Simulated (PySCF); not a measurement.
Gas-phase reaction: AlH(CH3)2 + CH2 = Al(CH3)3

Energies from PySCF, thermal terms from the rigid-rotor harmonic-oscillator model, ideal gas at 1 bar. † marks an energy on the PBE0/def2-TZVP geometry and frequencies; other levels use their own. MP2 freezes the core. 6-31G* has spherical d functions here. Open shells (unrestricted): CH2 (multiplicity 3); the rest are closed-shell singlets. B3LYP is the form with VWN-RPA correlation. Methyl groups turn as free rotors in AlH(CH3)2, Al(CH3)3. AlH(CH3)2: computed as isolated molecules; such fragments, hydroxides, amides, oligomers or adducts are transient or little studied in the gas. MP2 isn't extrapolated to the basis-set limit; its ΔH°(298 K) is -436.1 kJ in def2-SVP and -456.9 kJ in def2-TZVPP. The harmonic model lacks anharmonicity and excited electronic states, which grow with temperature; levels with a mode under 35 cm⁻¹ are left out.

| level | ΔE electronic, kJ | ΔH°(298 K), kJ | ΔS°(298 K), J/K | ΔG°(2500 K), kJ |
|---|---|---|---|---|
| B3LYP/6-31G* | -466 | -441 | -159 | -40 |
| B3LYP/def2-TZVP† | -462 | -437 | -158 | -39 |
| MP2/def2-TZVPP† | -481 | -457 | -158 | -58 |
| PBE/def2-SVP | -482 | -458 | -158 | -62 |
| PBE0/def2-SVP† | -473 | -448 | -158 | -50 |
| LDA/def2-TZVP† | -548 | -524 | -158 | -126 |
| ωB97X-V/def2-TZVP† | -486 | -461 | -158 | -63 |
ΔH° is lowest at LDA/def2-TZVP† and highest at B3LYP/def2-TZVP†. No reference value is set beside these.
